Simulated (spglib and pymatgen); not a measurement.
**Tb$_{3}$Nd structure problem**

An unreduced description of a crystal follows.

```cif
data_Nd2Tb6
_chemical_formula_sum 'Nd2 Tb6'
_space_group_name_H-M_alt 'P 1'
_space_group_IT_number 1
_cell_length_a 9.37487
_cell_length_b 9.37487
_cell_length_c 7.32617
_cell_angle_alpha 67.000
_cell_angle_beta 38.605
_cell_angle_gamma 46.000
loop_
_space_group_symop_operation_xyz
  'x, y, z'
loop_
_atom_site_label
_atom_site_type_symbol
_atom_site_fract_x
_atom_site_fract_y
_atom_site_fract_z
_atom_site_occupancy
Nd1 Nd 0.22570 0.90899 0.06085 1
Nd2 Nd 0.39236 0.24232 0.22751 1
Tb1 Tb 0.23008 0.90461 0.55866 1
Tb2 Tb 0.38798 0.24671 0.72971 1
Tb3 Tb 0.89456 0.74013 0.22313 1
Tb4 Tb 0.89456 0.74013 0.72971 1
Tb5 Tb 0.72351 0.41118 0.55866 1
Tb6 Tb 0.72351 0.41118 0.06523 1
```

Problem. What is the symmetry of this crystal? Give space group, standard cell and sites.

Solution. Hexagonal, point group 6/mmm, Pearson symbol hP8; the primitive cell holds 8 atoms. Sites, in one of the equivalent choices of origin:

Space group P6₃/mmc (No. 194); a = 7.326 Å, b = 7.326 Å, c = 5.849 Å, α = 90.00°, β = 90.00°, γ = 120.00°

| atom | site | symmetry | x | y | z |
|---|---|---|---|---|---|
| Tb | 6h | mm2 | 0.1645 | 0.3289 | 0.2500 |
| Nd | 2d | -6m2 | 0.6667 | 0.3333 | 0.2500 |

The structure is the DFT-relaxed one (GGA, GGA+U or r2SCAN) of Materials Project entry mp-978008. (spglib and pymatgen; tolerance 0.01 Å.)
